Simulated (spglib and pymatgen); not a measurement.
The cell below is in an arbitrary setting: basis, origin, orientation and order of atoms are not standard.

```xyz
12
Lattice="-6.9051 0.0000 8.3357 6.9051 3.5836 8.3357 6.9051 3.5836 0.0000" Properties=species:S:1:pos:R:3 pbc="T T T"
Nb     1.5891     2.7848     5.8357
Nb     5.0417     2.7848     0.6755
Nb     3.1230     4.5766    10.0035
Nb    -0.3296     0.9930     4.8434
P      2.2888     4.5766    12.4890
P      2.4233     2.7848     8.3211
P      5.8759     6.3685    14.8615
P      5.7414     4.5766    10.6936
Zr     0.8787     2.7848    10.9154
Zr     7.2860     4.5766     8.0994
Zr    -3.0718     0.9930     6.7475
Zr     4.3313     2.7848     3.9315
```

**Question.** What is the symmetry of this crystal? Give space group, standard cell and sites.

**Answer.** Orthorhombic, point group mmm, Pearson symbol oP12; the primitive cell holds 12 atoms. Sites, in one of the equivalent choices of origin:

Space group Pnma (No. 62); a = 6.905 Å, b = 3.584 Å, c = 8.336 Å, α = β = γ = 90.00°

```
atom  site  symmetry       x       y       z
----  ----  --------  ------  ------  ------
Zr      4c       .m.  0.0360  0.2500  0.6689
Nb      4c       .m.  0.1389  0.2500  0.0595
P       4c       .m.  0.2597  0.2500  0.3577
```

Coordinates from mp-4500 of the Materials Project (computed, not measured). (spglib and pymatgen; tolerance 0.01 Å.)
